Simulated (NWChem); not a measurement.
Molecule: C₃H₅FSi; SMILES C#C[C@@H](F)[SiH3]

Results from NWChem. Medium grid unless said otherwise, to which SCAN and Minnesota functionals are sensitive. Structure relaxed at the PBE0/def2-SVP level. Hybrids' shares of exact exchange are those that their runs print; pure functionals count as 0. The functionals differ in more than this share.

```csv
row,share of exact exchange,orbital gap (eV)
PBE/def2-TZVP,0.00,5.24
"LDA (Slater exchange, VWN5)/def2-TZVP",0.00,5.14
B3LYP/def2-TZVP,0.20,7.05
PW6B95/def2-TZVP,0.28,withheld
M06-2X/def2-TZVP,0.54,9.61
```

Question: Fit a straight line of the last column on the one before it, predict the withheld value, and compare with the run.

Answer: 
1. Means of the 4 shown rows: x = 0.185, y = 6.760. Slope Σ(x − x̄)(y − ȳ)/Σ(x − x̄)² = 1.597/0.1947 = 8.202; intercept 5.243.
2. The shown rows scatter about the line by 0.103 (root mean square); the largest residual is +0.17, at B3LYP/def2-TZVP.
3. At x = 0.28 (PW6B95/def2-TZVP; inside the shown range) the line gives 7.54.
4. The run gives 7.65, +0.11 from the line, 1.1 times the scatter.
